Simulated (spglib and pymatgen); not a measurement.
**Rb$_{2}$H$_{6}$Pt in Fm-3m**

Space group Fm-3m (No. 225); a = b = c = 8.522 Å, α = β = γ = 90.00°

```
atom  site  symmetry       x       y       z
----  ----  --------  ------  ------  ------
Rb      8c      -43m  0.2500  0.2500  0.2500
H      24e      4m.m  0.0000  0.0000  0.1927
Pt      4a      m-3m  0.0000  0.0000  0.0000
```

List all atoms of the conventional cell.

36 atoms, in fractional coordinates:

```tsv
atom	x	y	z
Rb	0.2500	0.2500	0.2500
Rb	0.2500	0.2500	0.7500
Rb	0.2500	0.7500	0.2500
Rb	0.2500	0.7500	0.7500
Rb	0.7500	0.2500	0.2500
Rb	0.7500	0.2500	0.7500
Rb	0.7500	0.7500	0.2500
Rb	0.7500	0.7500	0.7500
H	0.0000	0.0000	0.1927
H	0.0000	0.0000	0.8073
H	0.0000	0.1927	0.0000
H	0.0000	0.3073	0.5000
H	0.0000	0.5000	0.3073
H	0.0000	0.5000	0.6927
H	0.0000	0.6927	0.5000
H	0.0000	0.8073	0.0000
H	0.1927	0.0000	0.0000
H	0.1927	0.5000	0.5000
H	0.3073	0.0000	0.5000
H	0.3073	0.5000	0.0000
H	0.5000	0.0000	0.3073
H	0.5000	0.0000	0.6927
H	0.5000	0.1927	0.5000
H	0.5000	0.3073	0.0000
H	0.5000	0.5000	0.1927
H	0.5000	0.5000	0.8073
H	0.5000	0.6927	0.0000
H	0.5000	0.8073	0.5000
H	0.6927	0.0000	0.5000
H	0.6927	0.5000	0.0000
H	0.8073	0.0000	0.0000
H	0.8073	0.5000	0.5000
Pt	0.0000	0.0000	0.0000
Pt	0.0000	0.5000	0.5000
Pt	0.5000	0.0000	0.5000
Pt	0.5000	0.5000	0.0000
```

The structure is the DFT-relaxed one (GGA, GGA+U or r2SCAN) of Materials Project entry mp-643101. Worked out with spglib and pymatgen to 0.01 Å.
